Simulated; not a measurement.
Dissociation curve of CH, doublet.

- MRCISD+Q = FIC MRCISD+Q on CASSCF(5,5)/cc-pVDZ, frozen core run with an electronic-structure code
- ROMP2 = MP2 on ROHF/cc-pVDZ, frozen core
- ROCCSDT = CCSDT on ROHF/cc-pVDZ, frozen core run with an electronic-structure code

Total energies in hartree (comparable only within one method and basis):

```
R / Å   MRCISD+Q      ROMP2    ROCCSDT
-----  ---------  ---------  ---------
0.90   -38.33116  -38.30463  -38.33090
0.95   -38.35279  -38.32592  -38.35254
1.02   -38.37097  -38.34357  -38.37075
1.05   -38.37548  -38.34782  -38.37527
1.09   -38.37914  -38.35112  -38.37894
1.13   -38.38061  -38.35219  -38.38043
1.16   -38.38056  -38.35182  -38.38039
1.21   -38.37875  -38.34943  -38.37859
1.25   -38.37609  -38.34625  -38.37594
1.29   -38.37262  -38.34223  -38.37248
1.36   -38.36521  -38.33372  -38.36507
1.53   -38.34395  -38.30903  -38.34379
1.69   -38.32396  -38.28463  -38.32372
1.89   -38.30257  -38.25596  -38.30218
2.01   -38.29230  -38.24040  -38.29180
2.24   -38.27807          —          —
2.53   -38.26840          —          —
2.76   -38.26479          —          —
3.04   -38.26273          —          —
3.38   -38.26170          —          —
```

Dashes: no converged value, or the column stops at the first point that the program doubted or that broke a chosen test of continuity, which isn't proof of a fault.

The T1 diagnostic of CCSD on the restricted reference of ROMP2, ROCCSDT exceeds 0.045 at 2.01 to 2.24 Å.
